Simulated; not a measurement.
# (ScN)1(HfN)2 [001] superlattice, started as rocksalt type: from the cell to its phonons

Aim: the vibrations of (ScN)1(HfN)2 [001] superlattice, started as rocksalt type, their spectra, and whether the structure is stable.

Method: DFT PBEsol, scalar-relativistic, plane waves, PAW.

Most raw output is cut from this account.

The structure was built from a prototype and need not be the compound's stable phase.

### Step 1. The starting structure

Symmetry: I4/mmm, No. 139, tetragonal system. Conventional cell: a = 3.191 Å, b = 3.191 Å, c = 13.540 Å, α = 90.00°, β = 90.00°, γ = 90.00°. Nearest to Hf lie 6 N at 2.26 Å. N has 2 Hf at 2.26 Å and 4 Sc at 2.26 Å nearest. Nearest to N lie 1 Sc at 2.26 Å and 5 Hf at 2.26 Å. Nearest to Sc lie 6 N at 2.26 Å. Farther neighbours and most contacts between anions are not listed.

### Step 2. Bringing the structure to rest

Harmonic phonons are second derivatives at a point where the forces vanish, and they are wanted at zero stress, so atoms and cell are relaxed first.

The input, input.yaml:

```yaml
crystal:
  lattice:
    - [2.25667, 2.25667, 0.0]
    - [-2.25667, 2.25667, 0.0]
    - [2.25667, 0.0, 6.77]
  atoms:
    - { symbol: Hf, position: [0.333333, 0.666667, 0.333333] }
    - { symbol: Hf, position: [0.666667, 0.333333, 0.666667] }
    - { symbol: "N", position: [0.5, 0.5, 0.0] }
    - { symbol: "N", position: [0.833333, 0.166667, 0.333333] }
    - { symbol: "N", position: [0.166667, 0.833333, 0.666667] }
    - { symbol: Sc, position: [0.0, 0.0, 0.0] }
kpoints:
  mp_grid: { grid: [12, 12, 12] }
hamiltonian:
  xc: pbesol
scf:
  occupations: { method: gaussian, width: 0.1 }
output:
  forces: true
  stress: true
  eigenvalues: true
relax:
  adjacent_minimum: "off"
  f_tol: 0.005
  max_steps: 80
  cell: { stress_tol: 0.05 }
```

Launch:

```
dft run input.yaml --threads 4 --pin off --max-ram 14336MiB --backend cpu --events-out ev --progress --plain --runs-dir out
```

Run time: 51 s. Hardware: 4 threads of Arm Neoverse V2, shared host; peak memory 0.71 GiB.

The steps of the relaxation:

```csv
step,energy less that of the first step (eV),largest force component (eV/Å),pressure (GPa),volume (Å³)
1,0.0000,0.5615,-4.64,68.95
2,-0.0441,0.1274,2.04,67.19
3,-0.0469,0.0298,0.10,67.68
4,-0.0470,0.0163,0.01,67.70
5,-0.0470,0.0032,-0.01,67.71
6*,-0.0435,0.0027,-0.07,67.71
7,-0.0436,0.0001,0.00,67.69
8*,-0.0435,0.0002,0.00,67.69
```

Relaxation steps marked * repeat the geometry before them on a plane-wave basis chosen anew for their cell, so energy and pressure can jump there.

The run keeps the 16 symmetry operations that it works with, so distortions that break them were not tested.

```csv
"conventional cell, symmetrised",before,after,change
a (Å),3.191,3.174,-0.5 %
b (Å),3.191,3.174,-0.5 %
c (Å),13.540,13.438,-0.8 %
volume (Å³/atom),11.49,11.28,-1.8 %
```

The atoms that moved most (Å, as changes of fractional coordinates times the final cell):

```csv
atom,dx,dy,dz,length
Hf2,0.000,0.000,0.043,0.043
Hf1,0.000,0.000,-0.043,0.043
N5,0.000,0.000,-0.008,0.008
N4,0.000,0.000,0.008,0.008
```

The relaxed structure:

```xyz
6
Lattice="2.2444 2.2444 0.0000 -2.2444 2.2444 0.0000 2.2444 0.0000 6.7189" Properties=species:S:1:pos:R:3 pbc="T T T"
Hf    0.0000    2.2444    2.1969
Hf    2.2444    2.2444    4.5220
N     0.0000    2.2444    0.0000
N     2.2444    2.2444    2.2472
N     0.0000    2.2444    4.4717
Sc    0.0000    0.0000    0.0000
```

This step gave:

| Property | Result |
| --- | --- |
| pressure | -0.001863 GPa |
| volume per atom | 11.28 Å³ |
| gap on the k-mesh | 0 eV |

In this step the volume went from 11.49 to 11.28 Å³/atom.

### Step 3. Tight relaxation

Phonons need a cell at rest on their own settings, so the relaxation is repeated with tight tolerances on forces and stress on the k mesh and occupations of the first response run.

The input, input.yaml:

```yaml
crystal:
  lattice:
    - [2.2444343891, 2.2444343891, 0.0]
    - [-2.2444343891, 2.2444343891, 0.0]
    - [2.2444343891, 0.0, 6.7188742883]
  atoms:
    - { symbol: Hf, position: [0.3365128528, 0.6634871472, 0.3269742945] }
    - { symbol: Hf, position: [0.6634871472, 0.3365128528, 0.6730257055] }
    - { symbol: "N", position: [0.5, 0.5, 0.0] }
    - { symbol: "N", position: [0.8327727772, 0.1672272228, 0.3344544457] }
    - { symbol: "N", position: [0.1672272228, 0.8327727772, 0.6655455543] }
    - { symbol: Sc, position: [0.0, 0.0, 0.0] }
kpoints:
  mp_grid: { grid: [12, 12, 12] }
hamiltonian:
  xc: pbesol
scf:
  occupations: { method: methfessel_paxton, width: 0.2 }
output:
  forces: true
  stress: true
  eigenvalues: true
relax:
  adjacent_minimum: "off"
  f_tol: 0.001
  max_steps: 60
  cell: { stress_tol: 0.01 }
```

The job ended after 33 s (4 threads; peak memory 0.7 GiB; 2.2 min of CPU time).

Little changed from the start: no atom moved by 0.005 Å and no cell edge by 0.1 %.

This step gave:

```yaml
pressure: -6.47e-4 GPa
```

The largest force component left is 0.16 meV/Å and the pressure is -0.001 GPa, within the tolerances set. The cell now holds 11.28 Å³/atom.

### Step 4. Modes at Γ

The zone centre is the only wavevector solved here; it holds the modes that light can see, as far as symmetry allows. No field response is asked, since the mesh shows no gap.

The input, input.yaml:

```yaml
crystal:
  lattice:
    - [2.2444339566, 2.2444339566, 0.0]
    - [-2.2444339566, 2.2444339566, 0.0]
    - [2.2444339566, 0.0, 6.7187016952]
  atoms:
    - { symbol: Hf, position: [0.3365226854, 0.6634773146, 0.3269546291] }
    - { symbol: Hf, position: [0.6634773146, 0.3365226854, 0.6730453709] }
    - { symbol: "N", position: [0.5, 0.5, 0.0] }
    - { symbol: "N", position: [0.8327531025, 0.1672468975, 0.334493795] }
    - { symbol: "N", position: [0.1672468975, 0.8327531025, 0.665506205] }
    - { symbol: Sc, position: [0.0, 0.0, 0.0] }
kpoints:
  mp_grid: { grid: [12, 12, 12] }
hamiltonian:
  xc: pbesol
scf:
  occupations: { method: methfessel_paxton, width: 0.2 }
output:
  eigenvalues: true
phonons:
  method: dfpt
```

Wall time 8.4 min (4 threads); peak memory 4.9 GiB; 32 min of CPU time.

Numbers from this step:

* sum-rule residual before enforcement: 1.19e-4 eV/Å²
* point group: 4/mmm
* highest optical mode at the zone centre (no LO-TO term): 523.3 cm⁻¹
* lowest optical zone-centre mode: 132.4 cm⁻¹

Patterns of degenerate modes are one choice out of their space. Modes at Γ, with each element's share of the kinetic energy:

```csv
mode,frequency (cm⁻¹),symmetry,Hf %,N %,Sc %
1,0.0,acoustic,80,9,10
2,0.0,acoustic,80,9,10
3,0.0,acoustic,80,9,10
4,132.4,Eg,97,3,0
5,132.4,Eg,97,3,0
6,140.9,A1g,99,1,0
7,217.7,Eu,14,10,77
8,217.7,Eu,14,10,77
9,255.8,A2u,15,6,79
10,452.7,A1g,1,99,0
11,472.8,Eu,0,91,8
12,472.8,Eu,0,91,8
13,502.1,Eg,3,97,0
14,502.1,Eg,3,97,0
15,502.4,A2u,4,86,10
16,502.8,Eu,6,89,5
17,502.8,Eu,6,89,5
18,523.3,A2u,1,99,1
```

Displacements in mode 5 (132.4 cm⁻¹), the largest set to 1:
```
Hf1  1.00 -0.19  0.00
Hf2 -1.00  0.19  0.00
N3   0.00  0.00  0.00
N4   0.64 -0.12  0.00
N5  -0.64  0.12  0.00
Sc6  0.00  0.00  0.00
```

Displacements in mode 18 (523.3 cm⁻¹), the largest set to 1:
```
Hf1  0.00  0.00 -0.02
Hf2  0.00  0.00 -0.02
N3   0.00  0.00  1.00
N4   0.00  0.00 -0.38
N5   0.00  0.00 -0.38
Sc6  0.00  0.00  0.05
```

Before it was imposed, the acoustic sum rule was missed by 1.2e-4 eV/Å². Small misses are needed for a sound result but don't prove that mesh and cutoff are converged. The lowest optical mode is real, 132 cm⁻¹.

### Step 5. Another isotope, element Hf, natural mass 178.486 amu

An isotope changes the mass and not the force constants, so no new electronic calculation is needed; the shifts show which modes move this element.

The same force constants with the mass of Hf changed from 178.486 to 173.940 u (phonopy, no LO-TO term). Both lists are sorted by frequency; levels can cross, so a row need not hold one and the same mode. Modes under 3 cm⁻¹ are left out. Isotope shifts, by row:

```csv
q,rank,natural mass (cm⁻¹),changed mass (cm⁻¹)
0 0 0,4,132.4,134.1
0 0 0,5,132.4,134.1
0 0 0,6,140.9,142.7
0 0 0,7,217.7,218.1
0 0 0,8,217.7,218.1
0 0 0,9,255.8,256.3
0 0 0,10,452.7,452.8
0 0 0,11,472.8,472.8
0 0 0,12,472.8,472.8
0 0 0,13,502.1,502.3
0 0 0,14,502.1,502.3
0 0 0,15,502.4,502.7
0 0 0,16,502.8,503.2
0 0 0,17,502.8,503.2
0 0 0,18,523.3,523.4
```

A mode of this element alone would shift by +1.30 %. The highest zone-centre frequency without the field goes from 523.3 to 523.4 cm⁻¹ (+0.0 %). The product of the frequency ratios over all optical modes at Γ is 1.048; the product rule, (m/m′)^(3k/2) (M′/M)^(3/2) with k = 2 such atoms and M the mass of the cell, gives 1.047.

### Step 6. Another isotope, element N, natural mass 14.007 amu

The same for N, from 14.01 to 15.00 u.

The same force constants with the mass of N changed from 14.007 to 15.000 u (phonopy, no LO-TO term). Both lists are sorted by frequency; levels can cross, so a row need not hold one and the same mode. Modes under 3 cm⁻¹ are left out. Isotope shifts, by row:

```csv
q,rank,natural mass (cm⁻¹),changed mass (cm⁻¹)
0 0 0,4,132.4,132.3
0 0 0,5,132.4,132.3
0 0 0,6,140.9,140.9
0 0 0,7,217.7,217
0 0 0,8,217.7,217
0 0 0,9,255.8,255.3
0 0 0,10,452.7,437.6
0 0 0,11,472.8,458.2
0 0 0,12,472.8,458.2
0 0 0,13,502.1,485.7
0 0 0,14,502.1,485.7
0 0 0,15,502.4,487.7
0 0 0,16,502.8,487.7
0 0 0,17,502.8,488
0 0 0,18,523.3,505.9
```

A mode of this element alone would shift by -3.37 %. The highest zone-centre frequency without the field goes from 523.3 to 505.9 cm⁻¹ (-3.3 %). The product of the frequency ratios over all optical modes at Γ is 0.742; the product rule, (m/m′)^(3k/2) (M′/M)^(3/2) with k = 3 such atoms and M the mass of the cell, gives 0.742.

### Step 7. What came out

- space group after relaxation (within 0.01 Å): I4/mmm
- volume per atom: 11.3 Å³
- electronic character: no gap on this mesh
- highest optical mode at the zone centre (no LO-TO term): 523 cm⁻¹
- lowest optical zone-centre mode: 132 cm⁻¹
- imaginary modes at Γ (the only wavevector solved): none

What this shows: The structure is stable against zone-centre distortions, since no mode there is imaginary; other wavevectors were not solved, so zone-boundary instabilities are untested. The optical modes at Γ span 132 to 523 cm⁻¹. No dispersion was computed. The highest mode in this list at Γ, 523.3 cm⁻¹, is mostly motion of N (99 % of the kinetic energy). With no gap, or one that is small against the smearing, the frequencies hang on the k mesh and the smearing, most of all near Kohn anomalies. Spin-orbit coupling is left out, which can matter for the heavy elements here. The starting cell was built on a prototype and not taken from a measurement, so the phase need not exist. These are harmonic frequencies at zero temperature: anharmonic shifts, linewidths and thermal expansion are left out.

[Logs are printed without paths, hosts, clocks, repeated set-up lines and the standing remarks that a program may print on its own settings, such as how far it seeks lower states.]

[Hosts, paths, dates, database ids (printed as entryN), source tags and the programs' standing remarks are cut or masked in the printed files.]
